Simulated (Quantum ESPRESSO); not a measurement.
KRb2LaCl6, space group Fm-3m (No. 225):

```
CELL_PARAMETERS angstrom
      0.00000     5.77456     5.77456
      5.77456     0.00000     5.77456
      5.77456     5.77456     0.00000
ATOMIC_POSITIONS crystal
  K  0.50000 0.50000 0.50000
  Rb 0.75000 0.75000 0.75000
  Rb 0.25000 0.25000 0.25000
  La 0.00000 0.00000 0.00000
  Cl 0.76028 0.23972 0.23972
  Cl 0.23972 0.76028 0.76028
  Cl 0.23972 0.76028 0.23972
  Cl 0.76028 0.23972 0.76028
  Cl 0.23972 0.23972 0.76028
  Cl 0.76028 0.76028 0.23972
```
The geometry is a computed Materials Project entry, not a measured one. It is KRb2LaCl6 in Fm-3m; whether this form has been observed was not checked. Stability against distortions was not tested. The run has no spin polarisation.

| site | Wyckoff letter | site symmetry |
|---|---|---|
| K | b | m-3m |
| Rb | c | -43m |
| La | a | m-3m |
| Cl | e | 4mm |

Cores are frozen. Against all-electron runs on small test molecules, this scheme's |Vzz| missed by −3 to −9 % on Cl.

**Question.** Where does symmetry force the field gradient to vanish or to be axial, and what does PBE PAW (JTH datasets; density from pw.x of a modified build of Quantum ESPRESSO, gradients reconstructed from it by a script) give?

**Answer.** 
```
site                                by symmetry  Vzz (a.u.)   η_Q
----  -----------------------------------------  ----------  ----
K                         vanishes (cubic site)           0     –
Rb                        vanishes (cubic site)           0     –
La                        vanishes (cubic site)           0     –
Cl    axial, η = 0 (an axis of order 3 or more)       0.107  0.00
```
